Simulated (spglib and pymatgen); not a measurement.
```cif
data_F3NaV
_chemical_formula_sum 'Na1 V1 F3'
_space_group_name_H-M_alt 'Pm-3m'
_space_group_IT_number 221
_space_group_name_Hall '-P 4 2 3'
_cell_length_a 4.16784
_cell_length_b 4.16784
_cell_length_c 4.16784
_cell_angle_alpha 90.000
_cell_angle_beta 90.000
_cell_angle_gamma 90.000
loop_
_atom_site_label
_atom_site_type_symbol
_atom_site_symmetry_multiplicity
_atom_site_Wyckoff_symbol
_atom_site_fract_x
_atom_site_fract_y
_atom_site_fract_z
_atom_site_occupancy
Na1 Na 1 a 0.00000 0.00000 0.00000 1
V1 V 1 b 0.50000 0.50000 0.50000 1
F1 F 3 c 0.00000 0.50000 0.50000 1
```

**Question.** Describe the stacking of atomic layers parallel to (001) and the surface mesh of an ideal cut.

**Answer.** Surface mesh 4.168 Å × 4.168 Å, angle 90.0°, area 17.37 Å². The stacking repeats (up to a lateral shift) every 4.168 Å. Layers (atoms within 0.1 Å grouped), per mesh:

| layer | height (Å) | atoms | gap to next (Å) |
|---|---|---|---|
| 1 | 0.00 | F Na | 2.08 |
| 2 | 2.08 | F2 V | 2.08 |

Coordinates from mp-20572 of the Materials Project (computed, not measured). Worked out with spglib and pymatgen to 0.01 Å.
